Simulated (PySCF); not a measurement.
Gas-phase reaction: SiF₄ + 4 HF ⇌ SiH₄ + 4 F₂

Energies from PySCF, thermal terms from the rigid-rotor harmonic-oscillator model, ideal gas at 1 bar. The comparison is the NASA 1993 polynomial table, which mixes measured and estimated data. † marks an energy on the PBE0/def2-TZVP geometry and frequencies; other levels use their own. All species are closed-shell singlets.

PBE/def2-SVP gives ΔH°(298 K) = 2340.4 kJ.

Q: What does ωB97M-V/def2-TZVP† give, and where does the table lie?

A: ωB97M-V/def2-TZVP†: 2655.0 kJ. Table: 2739.5 kJ.
